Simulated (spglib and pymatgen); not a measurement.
Nb8PtSe20 structure problem

```cif
data_Nb16Pt2Se40
_chemical_formula_sum 'Nb16 Pt2 Se40'
_space_group_name_H-M_alt 'C2/m'
_space_group_IT_number 12
_space_group_name_Hall '-C 2y'
_cell_length_a 20.88978
_cell_length_b 3.48855
_cell_length_c 19.71668
_cell_angle_alpha 90.000
_cell_angle_beta 105.506
_cell_angle_gamma 90.000
loop_
_space_group_symop_operation_xyz
  'x, y, z'
  '-x, -y, -z'
  '-x, y, -z'
  'x, -y, z'
  'x+1/2, y+1/2, z'
  '-x+1/2, -y+1/2, -z'
  '-x+1/2, y+1/2, -z'
  'x+1/2, -y+1/2, z'
loop_
_atom_site_label
_atom_site_type_symbol
_atom_site_symmetry_multiplicity
_atom_site_Wyckoff_symbol
_atom_site_fract_x
_atom_site_fract_y
_atom_site_fract_z
_atom_site_occupancy
Nb1 Nb 4 i 0.07890 0.00000 0.90700 1
Nb2 Nb 4 i 0.32970 0.00000 0.18970 1
Nb3 Nb 4 i 0.26790 0.00000 0.71950 1
Nb4 Nb 4 i 0.15500 0.00000 0.44440 1
Pt1 Pt 2 b 0.00000 0.50000 0.00000 1
Se1 Se 4 i 0.05780 0.50000 0.39270 1
Se2 Se 4 i 0.40000 0.00000 0.48440 1
Se3 Se 4 i 0.14470 0.00000 0.30380 1
Se4 Se 4 i 0.11880 0.50000 0.00840 1
Se5 Se 4 i 0.20240 0.00000 0.17720 1
Se6 Se 4 i 0.25430 0.00000 0.57150 1
Se7 Se 4 i 0.32950 0.00000 0.32250 1
Se8 Se 4 i 0.01770 0.50000 0.12870 1
Se9 Se 4 i 0.29540 0.50000 0.08780 1
Se10 Se 4 i 0.07310 0.00000 0.77220 1
```

Which lines does a powder of this crystal give with Ag Kα radiation (λ = 0.560885 Å)?

Simulated powder pattern, Ag Kα, λ = 0.560885 Å (kinematic, ideal powder, no thermal factors, no anomalous dispersion; the 30 strongest lines at most, above 1 %, up to 2θ = 30°):

```
2θ (°)   d (Å)  I/Imax (%)                 hkl
------  ------  ----------  ------------------
3.19    10.073          36      (-2 0 1)+(200)
3.99     8.048          51               (201)
5.24     6.138         100               (202)
9.81     3.281          16   (-1 1 2)+(-2 0 6)
10.45    3.081          15            (-1 1 3)
10.53    3.056          33            (-3 1 2)
11.31    2.847          11            (-1 1 4)
11.97    2.689          13            (-6 0 6)
12.03    2.676          62            (-5 1 1)
12.09    2.663          19            (-5 1 2)
12.34    2.609          24            (-1 1 5)
12.44    2.588          20            (-8 0 3)
12.62    2.551          19               (511)
13.07    2.463          52            (-2 0 8)
13.51    2.384          14            (-1 1 6)
14.15    2.278          13               (116)
14.97    2.153          53               (711)
15.43    2.088          12               (316)
15.46    2.084          36               (117)
15.65    2.060          27           (-10 0 1)
16.77    1.923          12            (-7 1 7)
18.50    1.744          38         (020)+(517)
18.53    1.741          13            (-9 1 7)
18.81    1.716          17  (-7 1 9)+(-3 1 10)
19.24    1.678          11      (222)+(12 0 0)
19.34    1.670          15            (-9 1 8)
19.82    1.629          16         (914)+(421)
22.72    1.424          22            (-2 2 8)
24.32    1.331          15           (-10 2 1)
26.88    1.206          16           (-1 1 15)
```

Structure: Materials Project mp-1192941, relaxed with DFT. Analysis: spglib and pymatgen, 0.01 Å.
